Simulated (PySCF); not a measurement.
Gas-phase reaction: Al(OH)3 + 2 Cl2 ⇌ AlCl2OH + 2 O + 2 HCl

Computed with PySCF and rigid-rotor harmonic-oscillator thermochemistry at 1 bar. † marks an energy on the PBE0/def2-TZVP geometry and frequencies; other levels use their own. CCSD(T) freezes the core. 6-31G* has spherical d functions here. Open shells (unrestricted): O (multiplicity 3, electronic degeneracy 9); the rest are closed-shell singlets. Spin-orbit splitting is ignored; it lowers the true energy and changes the entropy of O. B3LYP is the form with VWN-RPA correlation. Al(OH)3, AlCl2OH: computed as isolated molecules; such fragments, hydroxides, amides, oligomers or adducts are transient or little studied in the gas. CCSD(T) isn't extrapolated to the basis-set limit; its ΔH°(298 K) is 405.4 kJ in def2-SVP and 515.5 kJ in def2-TZVPP. The harmonic model lacks anharmonicity and excited electronic states, which grow with temperature; levels with a mode under 35 cm⁻¹ are left out.

ΔH° and ΔS° at 298 K: B3LYP/def2-TZVP† 558 kJ, 271 J/K; BLYP/def2-TZVP† 606 kJ, 271 J/K; CCSD(T)/def2-SVP† 405 kJ, 271 J/K; HF/6-31G* 6 kJ, 272 J/K; PBE/def2-TZVP† 638 kJ, 271 J/K; PBE0/def2-QZVP† 560 kJ, 271 J/K.

Problem. With the heat capacities included, give log10 K (1 bar) at 1000, 1200, 1600, 2000, 2500 K from B3LYP/def2-TZVP†, BLYP/def2-TZVP†, CCSD(T)/def2-SVP†, HF/6-31G*, PBE/def2-TZVP†, PBE0/def2-QZVP†.

Solution. 
| T (K) | B3LYP/def2-TZVP† | BLYP/def2-TZVP† | CCSD(T)/def2-SVP† | HF/6-31G* | PBE/def2-TZVP† | PBE0/def2-QZVP† |
|---|---|---|---|---|---|---|
| 1000 | -14.8 | -17.4 | -6.9 | 14.1 | -19.0 | -14.9 |
| 1200 | -10.0 | -12.1 | -3.3 | 14.2 | -13.4 | -10.0 |
| 1600 | -3.9 | -5.5 | 1.1 | 14.3 | -6.5 | -3.9 |
| 2000 | -0.2 | -1.5 | 3.8 | 14.3 | -2.3 | -0.3 |
| 2500 | 2.7 | 1.7 | 5.9 | 14.3 | 1.0 | 2.6 |
